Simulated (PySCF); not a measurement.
Gas-phase reaction: CH₃GeH₃ + 3 CH₃Cl + 2 C ⇌ Ge(CH₃)₄ + CH₃CCl₃

Method: PySCF energies (xtb for GFN2) plus ideal-gas RRHO corrections (1 bar). † marks an energy on the PBE0/def2-TZVP geometry and frequencies; other levels use their own. MP2 freezes the core. Open shells (unrestricted): C (multiplicity 3, electronic degeneracy 9); the rest are closed-shell singlets. GFN2 has no spin-polarisation term. Spin-orbit splitting is ignored; it lowers the true energy and changes the entropy of C. Ge: all electrons, no relativistic terms. MP2 isn't extrapolated to the basis-set limit; its ΔH°(298 K) is -1504.7 kJ in def2-SVP and -1532.5 kJ in def2-TZVPP. The harmonic model lacks anharmonicity and excited electronic states, which grow with temperature; levels with a mode under 35 cm⁻¹ are left out. Internal rotation in CH₃GeH₃, Ge(CH₃)₄, CH₃CCl₃ is treated as a harmonic vibration of one conformer, which makes the entropy rough.

ΔH° and ΔS° at 298 K: BLYP/def2-TZVP† -1393 kJ, -591 J/K; GFN2-xTB -1842 kJ, -574 J/K; M06-2X/def2-TZVP† -1492 kJ, -591 J/K; MP2/def2-SVP† -1505 kJ, -591 J/K; MP2/def2-TZVPP† -1533 kJ, -591 J/K; PBE/def2-SVP -1579 kJ, -588 J/K.

Problem. With the heat capacities included, give log10 K (1 bar) at 600, 800, 1000, 2000, 2500 K from BLYP/def2-TZVP†, GFN2-xTB, M06-2X/def2-TZVP†, MP2/def2-SVP†, MP2/def2-TZVPP†, PBE/def2-SVP.

Solution. 
| T (K) | BLYP/def2-TZVP† | GFN2-xTB | M06-2X/def2-TZVP† | MP2/def2-SVP† | MP2/def2-TZVPP† | PBE/def2-SVP |
|---|---|---|---|---|---|---|
| 600 | 90.6 | 130.5 | 99.2 | 100.3 | 102.7 | 107.0 |
| 800 | 60.5 | 90.6 | 66.9 | 67.8 | 69.6 | 72.8 |
| 1000 | 42.5 | 66.7 | 47.6 | 48.3 | 49.7 | 52.4 |
| 2000 | 6.9 | 19.4 | 9.5 | 9.8 | 10.5 | 11.9 |
| 2500 | -0.1 | 10.1 | 2.0 | 2.2 | 2.8 | 4.0 |
